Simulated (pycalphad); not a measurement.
Source of the numbers: pycalphad with the COST 507 light-alloy database (1999); pressure 1 atm. The data set is of 1999 and partly superseded.

Task: How does the equilibrium phase assembly of Al-67.2Sn (at.%) change on cooling from 1600 K to 350 K?

Result: 
```csv
T (K),phases above,phases below
798.8,liquid,fcc + liquid
502.4,fcc + liquid,bct (Sn) + fcc
```
Changes were sought between steps of 25 K, so a narrower field can be missed.
